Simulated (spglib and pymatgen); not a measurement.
Ce3In: one structure

Ce₃In has the cubic space group Pm-3m (No. 221), the Cu3Au type structure, Pearson symbol cP4. Cell: a = 4.9004 Å, b = 4.9004 Å, c = 4.9004 Å, α = 90.00°, β = 90.00°, γ = 90.00°. Ce on 3c is surrounded by 8 Ce at 3.465 Å and 6 Ce at 4.900 Å and 4 In at 3.465 Å. In on 1a is coordinated by 12 Ce at 3.465 Å (cuboctahedral). (Neighbours: up to the widest gap in distance over summed covalent radii, below 1.35, at either atom.)

Problem. Compute the powder pattern for Cu Kα radiation (λ = 1.54184 Å).

Solution. Simulated powder pattern, Cu Kα, λ = 1.54184 Å (kinematic, ideal powder, no thermal factors, no anomalous dispersion; the 30 strongest lines at most, above 1 %, up to 2θ = 90°):

```
2θ (°)  I/Imax (%)    hkl
------  ----------  -----
31.62          100  (111)
36.68           50  (200)
52.84           35  (220)
62.90           41  (311)
66.05           12  (222)
77.99          5.5  (400)
86.59           17  (331)
89.43           16  (420)
```

Structure: Materials Project mp-20984, relaxed with DFT. (spglib and pymatgen; tolerance 0.01 Å.)
